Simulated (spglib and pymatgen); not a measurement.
```cif
data_C6Ag12O18
_chemical_formula_sum 'Ag12 C6 O18'
_space_group_name_H-M_alt 'P31c'
_space_group_IT_number 159
_space_group_name_Hall 'P 3 -2c'
_cell_length_a 9.28175
_cell_length_b 9.28175
_cell_length_c 6.07891
_cell_angle_alpha 90.000
_cell_angle_beta 90.000
_cell_angle_gamma 120.000
loop_
_atom_site_label
_atom_site_type_symbol
_atom_site_symmetry_multiplicity
_atom_site_Wyckoff_symbol
_atom_site_fract_x
_atom_site_fract_y
_atom_site_fract_z
_atom_site_occupancy
Ag1 Ag 6 c 0.33130 0.34920 0.49500 1
Ag2 Ag 6 c 0.03090 0.33400 0.28190 1
C1 C 2 a 0.00000 0.00000 0.37780 1
C2 C 2 b 0.66667 0.33333 0.22700 1
C3 C 2 b 0.33333 0.66667 0.21300 1
O1 O 6 c 0.15990 0.08180 0.37730 1
O2 O 6 c 0.17340 0.59220 0.21350 1
O3 O 6 c 0.50690 0.26930 0.22870 1
```

**Question.** Do the factor-group analysis of the Γ-point phonons.

**Answer.** Point group 3m, 36 atoms in the primitive cell, 108 modes. Γ = 18A1 + 18A2 + 36E. Acoustic: A1 + E. IR active: 17A1 + 35E. Raman active: 17A1 + 35E. Silent: 18A2. (Labels as in phonopy's character tables, standard setting.)

The structure is the DFT-relaxed one (GGA, GGA+U or r2SCAN) of Materials Project entry mp-560717. Worked out with spglib and pymatgen to 0.01 Å.
